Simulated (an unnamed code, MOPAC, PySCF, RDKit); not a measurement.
Constitutional and geometric isomers with formula C3H4O. Gas-phase values, no solvent. One relaxed conformer stands for each flexible species; it need not be the lowest. Strings in code marks are SMILES.

Quantity: electronic energy of isomers of C3H4O relative to `C=CC=O` (C–C–C–O torsion 180°), in eV. The restricted reference of `C=CC=O` and `CC1=CO1` is unstable towards unrestricted orbitals. Semi-empirical values (MOPAC) are differences of heats of formation. Force-field values (RDKit) are differences of steric energies, which aren't made for comparing isomers with other bonds.

Level 1: frozen-core CCSD(T)/6-31g // B3LYP-D3(BJ)/def2-TZVP (unnamed code)
Level 2: PBE-D3(BJ)/def2-TZVP // B3LYP-D3(BJ)/def2-TZVP (PySCF)
Level 3: PM3 // B3LYP-D3(BJ)/def2-TZVP (MOPAC)
Level 4: UFF, relaxed from the DFT geometry (RDKit)

| species | level 1 | level 2 | level 3 | level 4 |
|---|---|---|---|---|
| `C#CCO` | 1.32 | 1.40 | 0.88 | 0.001 |
| `OC1=CC1` (H–O–C–C torsion 180°) | 2.52 | 1.73 | 2.00 | 4.30 |
| `C1[C@@H]2O[C@H]12` | 3.42 | 2.28 | 3.16 | 25.27 |
| `CC1=CO1` | 3.31 | 2.80 | 2.86 | 0.027 |
| `C#COC` | 2.05 | 1.91 | 1.71 | -0.032 |
| `CC#CO` | 1.53 | 1.32 | 0.99 | -0.062 |
| `O=C1CC1` | 1.19 | 0.70 | 0.68 | 7.53 |
| `CC=C=O` | 0.252 | -0.136 | 0.072 | -0.017 |
